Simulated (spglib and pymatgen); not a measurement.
# BaTi(PO$_{4}$)$_{2}$ in C2/m

```cif
data_Ba2O16P4Ti2
_chemical_formula_sum 'Ba2 Ti2 P4 O16'
_space_group_name_H-M_alt 'C2/m'
_space_group_IT_number 12
_space_group_name_Hall '-C 2y'
_cell_length_a 8.30811
_cell_length_b 5.25666
_cell_length_c 7.84115
_cell_angle_alpha 90.000
_cell_angle_beta 94.132
_cell_angle_gamma 90.000
loop_
_atom_site_label
_atom_site_type_symbol
_atom_site_symmetry_multiplicity
_atom_site_Wyckoff_symbol
_atom_site_fract_x
_atom_site_fract_y
_atom_site_fract_z
_atom_site_occupancy
Ba1 Ba 2 c 0.50000 0.50000 0.50000 1
Ti1 Ti 2 a 0.00000 0.00000 0.00000 1
P1 P 4 i 0.36665 0.00000 0.20565 1
O1 O 4 i 0.31362 0.00000 0.38833 1
O2 O 8 j 0.47229 0.24066 0.17968 1
O3 O 4 i 0.22596 0.00000 0.06517 1
```

Q: How many optical modes are there at Γ, of which symmetry, and which show in IR and Raman spectra?

A: Point group 2/m, 12 atoms in the primitive cell, 36 modes. Γ = 9Ag + 6Bg + 8Au + 13Bu. Acoustic: Au + 2Bu. IR active: 7Au + 11Bu. Raman active: 9Ag + 6Bg. Silent: none. (Labels as in phonopy's character tables, standard setting.)

Structure: Materials Project mp-1214296, relaxed with DFT. (spglib and pymatgen; tolerance 0.01 Å.)
